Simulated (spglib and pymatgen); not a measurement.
Simulated powder pattern, Co Kα, λ = 1.79026 Å (kinematic, ideal powder, no thermal factors, no anomalous dispersion; the 14 strongest lines at most, above 1 %, up to 2θ = 90°):

```json
[
 {"2θ (°)": "27.57", "I/Imax (%)": "31"},
 {"2θ (°)": "28.37", "I/Imax (%)": "39"},
 {"2θ (°)": "29.82", "I/Imax (%)": "100"},
 {"2θ (°)": "29.87", "I/Imax (%)": "78"},
 {"2θ (°)": "32.46", "I/Imax (%)": "53"},
 {"2θ (°)": "36.06", "I/Imax (%)": "20"},
 {"2θ (°)": "40.29", "I/Imax (%)": "73"},
 {"2θ (°)": "42.33", "I/Imax (%)": "28"},
 {"2θ (°)": "43.10", "I/Imax (%)": "37"},
 {"2θ (°)": "44.69", "I/Imax (%)": "45"},
 {"2θ (°)": "50.18", "I/Imax (%)": "21"},
 {"2θ (°)": "52.41", "I/Imax (%)": "35"},
 {"2θ (°)": "56.35", "I/Imax (%)": "19"},
 {"2θ (°)": "61.50", "I/Imax (%)": "22"}
]
```

Q: Pick the candidate that matches the pattern.
(A) Sb2S3, Pmn2₁ (No. 31), a = 3.8774 Å, b = 12.2011 Å, c = 11.2143 Å, α = β = γ = 90.00°
(B) HgS, P6₃mc (No. 186), a = b = 4.1964 Å, c = 6.8703 Å, α = β = 90.00°, γ = 120.00°
(C) Nd2S3, Pnma (No. 62), a = 7.5125 Å, b = 4.0542 Å, c = 15.6663 Å, α = β = γ = 90.00°
(D) WS2, P-6m2 (No. 187), a = b = 3.1835 Å, c = 16.9506 Å, α = β = 90.00°, γ = 120.00°

A: C, Nd2S3, Pnma (No. 62), a = 7.5125 Å, b = 4.0542 Å, c = 15.6663 Å, α = β = γ = 90.00°

Other candidates: WS2, DFT-relaxed, Materials Project mp-1023937; Sb2S3, DFT-relaxed, Materials Project mp-1189633; HgS, DFT-relaxed, Materials Project mp-973676.

Structure: Materials Project mp-438, relaxed with DFT. (spglib and pymatgen; tolerance 0.01 Å.)
